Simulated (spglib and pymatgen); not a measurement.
Space group Fm-3m (No. 225); a = b = c = 8.4683 Å, α = β = γ = 90.00°

```csv
atom,site,symmetry,x,y,z
Ba,8c,-43m,0.2500,0.2500,0.2500
Tm,4b,m-3m,0.5000,0.5000,0.5000
Ta,4a,m-3m,0.0000,0.0000,0.0000
O,24e,4m.m,0.0000,0.0000,0.2378
```

Question: Compute the powder pattern for neutron radiation (λ = 1.5401 Å).

Answer: Simulated powder pattern, neutron, λ = 1.5401 Å (kinematic, ideal powder, no thermal factors, coherent scattering alone; the 30 strongest lines at most, above 1 %, up to 2θ = 90°):

```csv
2θ (°),I/Imax (%),hkl
18.12,1.2,(111)
20.96,25,(200)
29.81,17,(220)
36.72,45,(222)
42.66,94,(400)
46.70,2.0,(331)
47.99,20,(420)
52.91,11,(422)
56.39,3.9,(511)+(333)
61.91,100,(440)
66.13,15,(442)+(600)
70.21,9.6,(620)
74.20,41,(622)
78.10,48,(444)
80.99,4.5,(551)+(711)
81.95,11,(640)
85.76,14,(642)
88.61,6.1,(731)+(553)
```

Coordinates from mp-1206029 of the Materials Project (computed, not measured). Analysis: spglib and pymatgen, 0.01 Å.
